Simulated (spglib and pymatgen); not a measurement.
Space group Cmcm (No. 63); a = 7.4595 Å, b = 6.5203 Å, c = 8.9130 Å, α = 90.00°, β = 90.00°, γ = 90.00°

```json
[
 {"atom": "Al", "site": "8e", "symmetry": "2..", "x": "0.3190", "y": "0.0000", "z": "0.0000"},
 {"atom": "Al", "site": "8f", "symmetry": "m..", "x": "0.0000", "y": "0.1428", "z": "0.0984"},
 {"atom": "Al", "site": "8g", "symmetry": "..m", "x": "0.3191", "y": "0.2981", "z": "0.2500"},
 {"atom": "Ru", "site": "4c", "symmetry": "m2m", "x": "0.0000", "y": "0.4650", "z": "0.2500"}
]
```

**Question.** How many optical modes are there at Γ, of which symmetry, and which show in IR and Raman spectra?

**Answer.** Point group mmm, 14 atoms in the primitive cell, 42 modes. Γ = 6Ag + 6B1g + 4B2g + 5B3g + 3Au + 6B1u + 7B2u + 5B3u. Acoustic: B1u + B2u + B3u. IR active: 5B1u + 6B2u + 4B3u. Raman active: 6Ag + 6B1g + 4B2g + 5B3g. Silent: 3Au. (Labels as in phonopy's character tables, standard setting.)

Structure: Materials Project mp-16529, relaxed with DFT. Analysis: spglib and pymatgen, 0.01 Å.
